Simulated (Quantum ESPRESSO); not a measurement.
Output of a Quantum ESPRESSO run (abridged):

```
     G-vector sticks info
     --------------------
     sticks:   dense  smooth     PW     G-vecs:    dense   smooth      PW
     Sum         731     367    129                12527     4417     887

     bravais-lattice index     =            3
     lattice parameter (alat)  =       5.6972  a.u.
     unit-cell volume          =      92.4621 (a.u.)^3
     number of atoms/cell      =            1
     number of atomic types    =            1
     number of electrons       =        13.00
     number of Kohn-Sham states=           11
     kinetic-energy cutoff     =      50.0000  Ry
     charge density cutoff     =     400.0000  Ry
     scf convergence threshold =      1.0E-10
     mixing beta               =       0.7000
     number of iterations used =            8  plain     mixing
     Exchange-correlation=  SLA  PW   PBX  PBC
                           (   1   4   3   4   0   0   0)

     crystal axes: (cart. coord. in units of alat)
               a(1) = (   0.500000   0.500000   0.500000 )
               a(2) = (  -0.500000   0.500000   0.500000 )
               a(3) = (  -0.500000  -0.500000   0.500000 )

     reciprocal axes: (cart. coord. in units 2 pi/alat)
               b(1) = (  1.000000  0.000000  1.000000 )
               b(2) = ( -1.000000  1.000000  0.000000 )
               b(3) = (  0.000000 -1.000000  1.000000 )

     ./v_pbe_v1.4.uspp.F.UPF
     Pseudo is Ultrasoft + core correction, Zval = 13.0
     Using radial grid of  853 points,  6 beta functions with:
     Q(r) pseudized with  8 coefficients,  rinner =    1.100   1.100   1.100
                                                       1.100   1.100

     atomic species   valence    mass     pseudopotential
     V                13.00    50.94150     V ( 1.00)

     48 Sym. Ops., with inversion, found

   Cartesian axes

     site n.     atom                  positions (alat units)
         1        V      tau(   1) = (   0.0000000   0.0000000   0.0000000  )

     number of k points=   120  Gaussian smearing, width (Ry)=  0.0073

     Number of k-points >= 100: set verbosity='high' to print them.

     Dense  grid:    12527 G-vectors     FFT dimensions: (  32,  32,  32)

     Smooth grid:     4417 G-vectors     FFT dimensions: (  24,  24,  24)

     Initial potential from superposition of free atoms

     starting charge      12.9988, renormalised to      13.0000

     negative rho (up, down):  6.119E-04 0.000E+00

     Self-consistent Calculation

     iteration #  1     ecut=    50.00 Ry     beta= 0.70
     Davidson diagonalization with overlap
     ethr =  1.00E-02,  avg # of iterations =  3.0

     Threshold (ethr) on eigenvalues was too large:
     Diagonalizing with lowered threshold

     Davidson diagonalization with overlap
     ethr =  5.66E-04,  avg # of iterations =  1.0

     negative rho (up, down):  7.930E-04 0.000E+00

     total energy              =    -145.03943079 Ry
     estimated scf accuracy    <       0.07685884 Ry

     iteration #  2     ecut=    50.00 Ry     beta= 0.70
     Davidson diagonalization with overlap
     ethr =  5.91E-04,  avg # of iterations =  2.3

     negative rho (up, down):  7.304E-04 0.000E+00

     total energy              =    -145.05896290 Ry
     estimated scf accuracy    <       0.08045556 Ry

     iteration #  3     ecut=    50.00 Ry     beta= 0.70
     Davidson diagonalization with overlap
     ethr =  5.91E-04,  avg # of iterations =  2.0

     negative rho (up, down):  7.421E-04 0.000E+00

     total energy              =    -145.07494189 Ry
     estimated scf accuracy    <       0.00007250 Ry

   [... 3 blocks of this kind left out ...]

     iteration #  7     ecut=    50.00 Ry     beta= 0.70
     Davidson diagonalization with overlap
     ethr =  1.51E-11,  avg # of iterations =  1.9

     negative rho (up, down):  7.478E-04 0.000E+00

     total energy              =    -145.07499159 Ry
     estimated scf accuracy    <          5.8E-10 Ry

     iteration #  8     ecut=    50.00 Ry     beta= 0.70
     Davidson diagonalization with overlap
     ethr =  4.45E-12,  avg # of iterations =  1.9

     negative rho (up, down):  7.478E-04 0.000E+00

     End of self-consistent calculation

     Number of k-points >= 100: set verbosity='high' to print the bands.

     the Fermi energy is    16.2758 ev

!    total energy              =    -145.07499159 Ry
     estimated scf accuracy    <          1.1E-11 Ry
     smearing contrib. (-TS)   =      -0.00054754 Ry
     internal energy E=F+TS    =    -145.07444404 Ry

     The total energy is F=E-TS. E is the sum of the following terms:
     one-electron contribution =     -47.01642141 Ry
     hartree contribution      =      29.52191711 Ry
     xc contribution           =     -19.62760390 Ry
     ewald contribution        =    -107.95233584 Ry

     convergence has been achieved in   8 iterations

     negative rho (up, down):  7.478E-04 0.000E+00

     Forces acting on atoms (cartesian axes, Ry/au):

     atom    1 type  1   force =     0.00000000    0.00000000    0.00000000

     Total force =     0.000000     Total SCF correction =     0.000000

     negative rho (up, down):  7.478E-04 0.000E+00
          total   stress  (Ry/bohr**3)                   (kbar)     P=      -35.51
  -0.00024141  -0.00000000   0.00000000          -35.51       -0.00        0.00
  -0.00000000  -0.00024141  -0.00000000           -0.00      -35.51       -0.00
   0.00000000  -0.00000000  -0.00024141            0.00       -0.00      -35.51

   JOB DONE.
```

Question: What input produced this log?

Answer: Other spellings and defaults could give the same log, and not every line can be read from it. The input that was run (DFT, PBE, plane waves, SSSP 1.1.2 efficiency (PBE) pseudopotentials):

```fortran
&control
    calculation = 'scf',
    prefix = 'V',
    outdir = './out',
    pseudo_dir = './',
    tprnfor = .true.,
    tstress = .true.,
/
&system
    ibrav = 3,
    A = 3.014850000,
    nat = 1,
    ntyp = 1,
    ecutwfc = 50,
    ecutrho = 400,
    occupations = 'smearing',
    smearing = 'gaussian',
    degauss = 0.0073499,
/
&electrons
    conv_thr = 1e-10,
/
ATOMIC_SPECIES
V     50.9415  v_pbe_v1.4.uspp.F.UPF
ATOMIC_POSITIONS alat
V     0.000000000    0.000000000    0.000000000
K_POINTS automatic
15 15 15  0 0 0
```

The starting cell has typed, rounded lattice constants, without a prior relaxation at this level. Its lattice was rescaled by up to half a per cent. Spin polarisation is off. With a pressure of about -4 GPa the cell is away from its equilibrium volume at this level.
